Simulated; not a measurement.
Molecule: MoF₂, net charge 0, quintet state. The spin state was set by rule; other spins were not relaxed. SMILES: [F][Mo][F]
Structure (B3LYP-D3(BJ)/def2-TZVP minimum search):
```xyz
3

Mo     0.0024     0.0079    -0.2140
F      1.7355     0.0001     0.5193
F     -1.7466    -0.0368     0.4792
```
Charge 0, spin multiplicity 5.

Wanted: vertical ionisation energy (to the quartet state of charge +1; each state is the SCF solution reached for its spin), in eV. Correlated levels leave the core frozen unless marked. UHF or UKS for open shells. No spin-orbit coupling. Frozen are the shells of the preceding noble gas and the d and f shells that filled before the atom's block. Past Kr the def2 sets carry scalar-relativistic core potentials. CBS marks a two-point X^-3 extrapolation of the correlation energy; Hartree-Fock from the larger set. The bracket is a focal-point correction in the basis named.

| level | program | vertical ionisation energy (eV) |
|---|---|---|
| HF/def2-SVPD | unnamed code | 8.85 |
| HF/def2-TZVPPD | unnamed code | 8.74 |
| HF/def2-QZVPPD | unnamed code | 8.72 |
| SVWN5/def2-TZVPD | unnamed code | 9.04 |
| PBE/def2-TZVPD | unnamed code | 8.84 |
| r2SCAN/def2-TZVPD | unnamed code | 9.07 |
| B3LYP/def2-TZVPD | unnamed code | 9.05 |

### Question
What does RI-MP2/CBS(def2-TZVPPD,def2-QZVPPD)+[CCSD(T)-MP2]/def2-TZVPPD give?

### Answer
8.94 eV
